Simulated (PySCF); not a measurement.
C2H8GeSe, SMILES [GeH3][CH2]C[SeH] at its GFN2-xTB optimised geometry (Å):

```
12

Ge     0.7524    -1.6439     0.0364
C      0.0411     0.2016     0.0000
C     -1.4691     0.2016     0.0000
Se    -2.2457     2.0267     0.0000
H      0.2767    -2.4154    -1.1517
H      2.2457    -1.6429     0.0257
H      0.2915    -2.3687     1.2583
H      0.4183     0.7114    -0.8898
H      0.4172     0.7499     0.8660
H     -1.8705    -0.2605     0.9041
H     -1.8777    -0.3168    -0.8693
H     -1.6431     2.4154    -1.2570
```

Method: PBE/def2-TZVP (PySCF).

Map of the log10 of the electron density (e/bohr³), floored at −4 on the plane z = 1.0 Å:

```
|0000001110000000000000000|
|0001122222100000000000000|
|0012334433210000000000000|
|0123455554321000000000000|
|1234566665432100000000000|
|1345677776532110000000000|
|2346788876543221000000000|
|2346788876544443200000000|
|1345677776556654310000000|
|1234566766567876420000000|
|0123456776678986421000000|
|0123457887678986431000000|
|0012468987677776432100000|
|0002468987667765443220000|
|0002357776566766554431000|
|0001245555556777665432100|
|0000123444567887766542100|
|0000011223578987766542100|
|0000000123579987665432100|
|0000000023578987654321000|
|0000000013456766433210000|
|0000000002345554322100000|
|0000000001233333210000000|
|0000000000011211000000000|
|0000000000000000000000000|
```
Scale: ten equal steps from -4.00 (start of '0') to -0.592 (end of '9'), in the order '0123456789'; x runs from -4.50 to 4.50, y from -4.50 (bottom) to 4.50 (top).
